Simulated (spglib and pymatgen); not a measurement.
# Y(FeSi)2 in I4/mmm

Space group I4/mmm (No. 139); a = b = 3.951 Å, c = 9.436 Å, α = β = γ = 90.00°

| atom | site | symmetry | x | y | z |
|---|---|---|---|---|---|
| Y | 2a | 4/mmm | 0.0000 | 0.0000 | 0.0000 |
| Fe | 4d | -4m2 | 0.0000 | 0.5000 | 0.2500 |
| Si | 4e | 4mm | 0.0000 | 0.0000 | 0.3627 |

Problem. List all atoms of the conventional cell.

Solution. 10 atoms, in fractional coordinates:

| atom | x | y | z |
|---|---|---|---|
| Y | 0.0000 | 0.0000 | 0.0000 |
| Y | 0.5000 | 0.5000 | 0.5000 |
| Fe | 0.0000 | 0.5000 | 0.2500 |
| Fe | 0.0000 | 0.5000 | 0.7500 |
| Fe | 0.5000 | 0.0000 | 0.2500 |
| Fe | 0.5000 | 0.0000 | 0.7500 |
| Si | 0.0000 | 0.0000 | 0.3627 |
| Si | 0.0000 | 0.0000 | 0.6373 |
| Si | 0.5000 | 0.5000 | 0.1373 |
| Si | 0.5000 | 0.5000 | 0.8627 |

The structure is the DFT-relaxed one (GGA, GGA+U or r2SCAN) of Materials Project entry mp-5288. Worked out with spglib and pymatgen to 0.01 Å.
